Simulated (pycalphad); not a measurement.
All values are pycalphad results on the COST 507 light-alloy database (1999) (1 atm), not direct measurements. The database dates from 1999; later assessments differ in places, in temperatures and in the compounds included. Diffusion is slow at the low end, where real alloys seldom reach equilibrium.

## Ti-40.45Ta (at.%): equilibrium cooling sequence

| T (K) | phases above | phases below |
|---|---|---|
| 2405.1 | liquid | bcc + liquid |
| 2246.8 | bcc + liquid | bcc |
| 895.8 | bcc | bcc + hcp |

Changes were sought between steps of 100 K, so a narrower field can be missed.
